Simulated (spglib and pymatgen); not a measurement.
Space group Fm-3m (No. 225); a = 10.6500 Å, b = 10.6500 Å, c = 10.6500 Å, α = 90.00°, β = 90.00°, γ = 90.00°

| atom | site | symmetry | x | y | z |
|---|---|---|---|---|---|
| Sr | 24e | 4m.m | 0.0000 | 0.0000 | 0.2405 |
| In | 8c | -43m | 0.2500 | 0.2500 | 0.2500 |
| N | 4a | m-3m | 0.0000 | 0.0000 | 0.0000 |
| F | 4b | m-3m | 0.5000 | 0.5000 | 0.5000 |

### Question
Expand the sites to the full conventional cell.

### Answer
40 atoms, in fractional coordinates:

```json
[
 {"atom": "Sr", "x": "0.0000", "y": "0.0000", "z": "0.2405"},
 {"atom": "Sr", "x": "0.0000", "y": "0.0000", "z": "0.7595"},
 {"atom": "Sr", "x": "0.0000", "y": "0.2405", "z": "0.0000"},
 {"atom": "Sr", "x": "0.0000", "y": "0.2595", "z": "0.5000"},
 {"atom": "Sr", "x": "0.0000", "y": "0.5000", "z": "0.2595"},
 {"atom": "Sr", "x": "0.0000", "y": "0.5000", "z": "0.7405"},
 {"atom": "Sr", "x": "0.0000", "y": "0.7405", "z": "0.5000"},
 {"atom": "Sr", "x": "0.0000", "y": "0.7595", "z": "0.0000"},
 {"atom": "Sr", "x": "0.2405", "y": "0.0000", "z": "0.0000"},
 {"atom": "Sr", "x": "0.2405", "y": "0.5000", "z": "0.5000"},
 {"atom": "Sr", "x": "0.2595", "y": "0.0000", "z": "0.5000"},
 {"atom": "Sr", "x": "0.2595", "y": "0.5000", "z": "0.0000"},
 {"atom": "Sr", "x": "0.5000", "y": "0.0000", "z": "0.2595"},
 {"atom": "Sr", "x": "0.5000", "y": "0.0000", "z": "0.7405"},
 {"atom": "Sr", "x": "0.5000", "y": "0.2405", "z": "0.5000"},
 {"atom": "Sr", "x": "0.5000", "y": "0.2595", "z": "0.0000"},
 {"atom": "Sr", "x": "0.5000", "y": "0.5000", "z": "0.2405"},
 {"atom": "Sr", "x": "0.5000", "y": "0.5000", "z": "0.7595"},
 {"atom": "Sr", "x": "0.5000", "y": "0.7405", "z": "0.0000"},
 {"atom": "Sr", "x": "0.5000", "y": "0.7595", "z": "0.5000"},
 {"atom": "Sr", "x": "0.7405", "y": "0.0000", "z": "0.5000"},
 {"atom": "Sr", "x": "0.7405", "y": "0.5000", "z": "0.0000"},
 {"atom": "Sr", "x": "0.7595", "y": "0.0000", "z": "0.0000"},
 {"atom": "Sr", "x": "0.7595", "y": "0.5000", "z": "0.5000"},
 {"atom": "In", "x": "0.2500", "y": "0.2500", "z": "0.2500"},
 {"atom": "In", "x": "0.2500", "y": "0.2500", "z": "0.7500"},
 {"atom": "In", "x": "0.2500", "y": "0.7500", "z": "0.2500"},
 {"atom": "In", "x": "0.2500", "y": "0.7500", "z": "0.7500"},
 {"atom": "In", "x": "0.7500", "y": "0.2500", "z": "0.2500"},
 {"atom": "In", "x": "0.7500", "y": "0.2500", "z": "0.7500"},
 {"atom": "In", "x": "0.7500", "y": "0.7500", "z": "0.2500"},
 {"atom": "In", "x": "0.7500", "y": "0.7500", "z": "0.7500"},
 {"atom": "N", "x": "0.0000", "y": "0.0000", "z": "0.0000"},
 {"atom": "N", "x": "0.0000", "y": "0.5000", "z": "0.5000"},
 {"atom": "N", "x": "0.5000", "y": "0.0000", "z": "0.5000"},
 {"atom": "N", "x": "0.5000", "y": "0.5000", "z": "0.0000"},
 {"atom": "F", "x": "0.0000", "y": "0.0000", "z": "0.5000"},
 {"atom": "F", "x": "0.0000", "y": "0.5000", "z": "0.0000"},
 {"atom": "F", "x": "0.5000", "y": "0.0000", "z": "0.0000"},
 {"atom": "F", "x": "0.5000", "y": "0.5000", "z": "0.5000"}
]
```

Coordinates from mp-989402 of the Materials Project (computed, not measured). (spglib and pymatgen; tolerance 0.01 Å.)
